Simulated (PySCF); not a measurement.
Gas-phase reaction: 3 (HBO2)3 + 2 BH3 → 5 B(OH)3 + 3 B2O

Method: PySCF energies plus ideal-gas RRHO corrections (1 bar). S°(298 K) at PBE0/def2-TZVP differs from the NASA 1993 table for (HBO2)3 (+10 J/mol/K), B2O (+19 J/mol/K); whether the harmonic model or the table's entry is off was not settled. † marks an energy on the PBE0/def2-TZVP geometry and frequencies; other levels use their own. 6-31G* has spherical d functions here. All species are closed-shell singlets. B3LYP is the form with VWN-RPA correlation. The harmonic model lacks anharmonicity and excited electronic states, which grow with temperature; levels with a mode under 35 cm⁻¹ are left out. Strong static correlation: B2O. Internal rotation in (HBO2)3, B(OH)3 is treated as a harmonic vibration of one conformer, which makes the entropy rough. Soft modes under 120 cm⁻¹ make the harmonic entropy rough for B2O.

ΔH° and ΔS° at 298 K: B3LYP/6-31G* 2288 kJ, 605 J/K; HF/6-31G* 2181 kJ, 607 J/K; M06-2X/def2-TZVP† 2158 kJ, 642 J/K.

Question: With the heat capacities included, give log10 K (1 bar) at 600, 1000, 1200, 1400, 2000 K from B3LYP/6-31G*, HF/6-31G*, M06-2X/def2-TZVP†.

Answer: 
| T (K) | B3LYP/6-31G* | HF/6-31G* | M06-2X/def2-TZVP† |
|---|---|---|---|
| 600 | -167.4 | -157.9 | -154.1 |
| 1000 | -87.6 | -81.8 | -78.9 |
| 1200 | -67.7 | -62.9 | -60.1 |
| 1400 | -53.6 | -49.4 | -46.8 |
| 2000 | -28.3 | -25.3 | -23.0 |
